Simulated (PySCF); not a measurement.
**A small calculation by hand: oscillator strength and radiative lifetime**

(Z)-4-aminobut-2-enenitrile (C4H6N2), SMILES C(#N)/C=C\CN.

Coordinates come from a B3LYP-D3(BJ)/def2-SVP optimisation. Other conformers were not sampled.

TDDFT-PBE0/def2-SVPD in PySCF puts the first singlet state with f over 0.02 at 6.15 eV (vertical), with the transition dipole (1.437, 0.253, -0.065) in atomic units.

Question: Find the oscillator strength, the wavelength and the radiative lifetime that this transition would have in vacuum if emission retraced absorption.

Answer: 
|μ|² = 2.1332 au, so |μ| = 3.71 D. ΔE = 6.15/27.211 = 0.2260 hartree. f = (2/3) ΔE |μ|² = 0.321 (the program prints 0.321).
λ = 1239.84/6.15 = 202 nm; ν = 49603 cm⁻¹.
Einstein's coefficient A = 0.6670 ν² f s⁻¹ (ν in cm⁻¹) = 5.3e8 s⁻¹, so τ = 1/A = 1.9 ns. This state is S2; the lower singlet has f = 0.018. The figure is the radiative limit of this one transition; relaxation, internal conversion, crossing to triplets and a medium change what is measured.
